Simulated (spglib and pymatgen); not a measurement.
Total pair distribution g(r) of the ideal crystal, all pairs weighted alike, broadened by a Gaussian of σ = 0.08 Å:

| r (Å) | g(r) |
|---|---|
| 2.1 | 0.00 |
| 2.2 | 0.11 |
| 2.3 | 1.17 |
| 2.4 | 2.76 |
| 2.5 | 1.43 |
| 2.6 | 0.41 |
| 2.7 | 1.78 |
| 2.8 | 3.96 |
| 2.9 | 3.04 |
| 3.0 | 1.06 |
| 3.1 | 0.65 |
| 3.2 | 1.24 |
| 3.3 | 1.31 |
| 3.4 | 0.63 |
| 3.5 | 0.10 |
| 3.6 | 0.13 |
| 3.7 | 0.45 |
| 3.8 | 0.45 |
| 3.9 | 0.22 |
| 4.0 | 0.78 |
| 4.1 | 1.76 |
| 4.2 | 1.52 |
| 4.3 | 0.55 |
| 4.4 | 0.18 |
| 4.5 | 0.52 |
| 4.6 | 0.94 |
| 4.7 | 1.41 |
| 4.8 | 1.54 |
| 4.9 | 1.27 |
| 5.0 | 1.55 |
| 5.1 | 1.64 |
| 5.2 | 1.67 |
| 5.3 | 1.20 |
| 5.4 | 0.43 |
| 5.5 | 0.39 |
| 5.6 | 0.80 |
| 5.7 | 0.92 |
| 5.8 | 0.83 |
| 5.9 | 0.83 |
| 6.0 | 0.92 |

Question: To which candidate does the pair distribution belong?
A. MgNiGe, Pnma (No. 62), a = 6.4798 Å, b = 4.1065 Å, c = 6.9389 Å, α = β = γ = 90.00°
B. PrMgNi4, F-43m (No. 216), a = b = c = 7.0487 Å, α = β = γ = 90.00°
C. LaMgNi4, F-43m (No. 216), a = b = c = 7.0734 Å, α = β = γ = 90.00°
D. TbMgNi, Cmcm (No. 63), a = 3.6242 Å, b = 17.7291 Å, c = 3.9468 Å, α = β = γ = 90.00°

Answer: A, MgNiGe, Pnma (No. 62), a = 6.4798 Å, b = 4.1065 Å, c = 6.9389 Å, α = β = γ = 90.00°

Other candidates: TbMgNi, DFT-relaxed, Materials Project mp-1077298; LaMgNi4, DFT-relaxed, Materials Project mp-3289; PrMgNi4, DFT-relaxed, Materials Project mp-13436.

Coordinates from mp-1102387 of the Materials Project (computed, not measured). (spglib and pymatgen; tolerance 0.01 Å.)
